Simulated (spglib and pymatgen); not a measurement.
Data:

```yaml
crystal:
  lattice:
    - [2.27504, 1.31349, 7.41364]
    - [-2.27504, 1.31349, 7.41364]
    - [0.00000, -2.62699, 7.41364]
  atoms:
    - { symbol: Zn, position: [0.49957, 0.49957, 0.49957] }
    - { symbol: Hg, position: [0.00095, 0.00095, 0.00095] }
    - { symbol: Te, position: [0.13000, 0.13000, 0.13000] }
    - { symbol: Te, position: [0.61950, 0.61950, 0.61950] }
```

### Question
Find the space group, the conventional cell and the occupied Wyckoff positions.

### Answer
Trigonal, point group 3m, Pearson symbol hR4; the primitive cell holds 4 atoms. Sites, in one of the equivalent choices of origin:

Space group R3m, hexagonal axes (No. 160); a = b = 4.550 Å, c = 22.241 Å, α = β = 90.00°, γ = 120.00°

```
atom  site  symmetry       x       y       z
----  ----  --------  ------  ------  ------
Zn      3a        3m  0.0000  0.0000  0.5004
Hg      3a        3m  0.0000  0.0000  0.9991
Te      3a        3m  0.0000  0.0000  0.8700
Te      3a        3m  0.0000  0.0000  0.3805
```

Coordinates from mp-1215476 of the Materials Project (computed, not measured). Worked out with spglib and pymatgen to 0.01 Å.
